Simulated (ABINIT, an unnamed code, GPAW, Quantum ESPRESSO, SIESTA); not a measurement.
## NaLiMg₆ (P1, 8 atoms in the cell) computed with different codes at matched settings

Self-consistent single point, at a second geometry (lattice scaled by 0.98). First geometry:

```
CELL_PARAMETERS angstrom
      5.24144     0.00000     0.00000
      0.00000     3.22309     5.57606
      0.00000    -3.22309     5.57606
ATOMIC_POSITIONS crystal
  Na 0.49218 0.65810 0.68237
  Li 0.00460 0.82823 0.82552
  Mg 0.01793 0.33020 0.84235
  Mg 0.99477 0.83938 0.31397
  Mg 0.01308 0.32905 0.36545
  Mg 0.47945 0.16599 0.67208
  Mg 0.49690 0.68893 0.14172
  Mg 0.50109 0.16012 0.15653
```

Shared settings, as the unnamed code writes them: kpoints.mp_grid.grid = 3 3 3; scf.occupations.method = fermi_dirac; scf.occupations.width = 0.136 eV. Potentials and cutoffs stand in the table.

```json
[
 {"code": "GPAW", "model": "PBEsol, GPAW PAW datasets PBEsol (made by gpaw-setup)", "ΔF from the first geometry (meV/atom)": "8.7", "pressure (GPa)": "2.00", "largest force (eV/Å)": "0.684", "cutoff": "800 eV"},
 {"code": "ABINIT", "model": "PBEsol, norm-conserving pseudopotentials (PseudoDojo nc-sr-04 PBEsol standard)", "ΔF from the first geometry (meV/atom)": "8.9", "pressure (GPa)": "2.02", "largest force (eV/Å)": "0.682", "cutoff": "44 Ha"},
 {"code": "unnamed code", "model": "PBEsol, PAW files made with PBE", "ΔF from the first geometry (meV/atom)": "8.7", "pressure (GPa)": "1.99", "largest force (eV/Å)": "0.682", "cutoff": "420 eV"},
 {"code": "Quantum ESPRESSO", "model": "PBEsol, GBRV 1.5 ultrasoft (PBESOL) pseudopotentials", "ΔF from the first geometry (meV/atom)": "8.8", "pressure (GPa)": "2.01", "largest force (eV/Å)": "0.682", "cutoff": "40 Ry"},
 {"code": "SIESTA", "model": "GGA PBEsol, numerical atomic orbitals DZP, PseudoDojo PBEsol standard norm-conserving potentials (rewritten from UPF to PSML)", "ΔF from the first geometry (meV/atom)": "15.6", "pressure (GPa)": "3.12", "largest force (eV/Å)": "–", "cutoff": "grid 350 Ry"}
]
```

Size of the force on each atom (eV/Å): Sizes of forces hide their directions.

| code | Na1 | Li2 | Mg3 | Mg4 | Mg5 | Mg6 | Mg7 | Mg8 |
|---|---|---|---|---|---|---|---|---|
| GPAW | 0.454 | 0.209 | 0.476 | 0.253 | 0.684 | 0.551 | 0.421 | 0.499 |
| ABINIT | 0.451 | 0.210 | 0.480 | 0.258 | 0.682 | 0.555 | 0.416 | 0.498 |
| unnamed code | 0.453 | 0.208 | 0.475 | 0.254 | 0.682 | 0.550 | 0.418 | 0.498 |
| Quantum ESPRESSO | 0.453 | 0.209 | 0.476 | 0.254 | 0.682 | 0.551 | 0.419 | 0.498 |

A dash marks a value that a program does not give, or that is left out as unsure.

The spread over the programs that give each value: ΔF from the first geometry within 6.9 meV/atom; pressure within 1.13 GPa; largest force within 0.002 eV/Å.

SIESTA uses small atom-centred bases, whose incompleteness enters pressures, forces and empty levels differently from a plane-wave cutoff. The unnamed code's pressure is given at a fixed set of plane waves, as the other plane-wave codes print theirs. In the pressure, SIESTA (by 1.11) lies more than 1 GPa from the median of the plane-wave programs.

The shared mesh is coarse (it stands for a supercell whose shortest vector is 15 Å), so the values are not converged in it.

The starting cell comes from a database of computed structures (which also holds hypothetical and non-ambient phases and stackings), without a prior relaxation at this level. Its atoms were displaced at random from the sites of space group no. 38. For this run, on top of that: lattice scaled by 0.98.

Left out of this page: CP2K (unsound by tests on forces, stress, charge or solver warnings).

Keys are those of the unnamed code.
